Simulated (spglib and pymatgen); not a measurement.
Space group P2₁/c (No. 14); a = 6.4024 Å, b = 9.1377 Å, c = 14.6500 Å, α = 90.00°, β = 115.06°, γ = 90.00°

| atom | site | symmetry | x | y | z |
|---|---|---|---|---|---|
| K | 4e | 1 | 0.0013 | 0.1105 | 0.2501 |
| K | 4e | 1 | 0.3379 | 0.8689 | 0.0840 |
| Te | 4e | 1 | 0.2807 | 0.3202 | 0.0807 |
| S | 4e | 1 | 0.0739 | 0.8607 | 0.4117 |
| S | 4e | 1 | 0.1843 | 0.3368 | 0.4401 |
| S | 4e | 1 | 0.4689 | 0.1594 | 0.2178 |

### Question
Decompose the zone-centre vibrations into irreducible representations and say which are IR or Raman active.

### Answer
Point group 2/m, 24 atoms in the primitive cell, 72 modes. Γ = 18Ag + 18Bg + 18Au + 18Bu. Acoustic: Au + 2Bu. IR active: 17Au + 16Bu. Raman active: 18Ag + 18Bg. Silent: none. (Labels as in phonopy's character tables, standard setting.)

The structure is the DFT-relaxed one (GGA, GGA+U or r2SCAN) of Materials Project entry mp-29692. (spglib and pymatgen; tolerance 0.01 Å.)
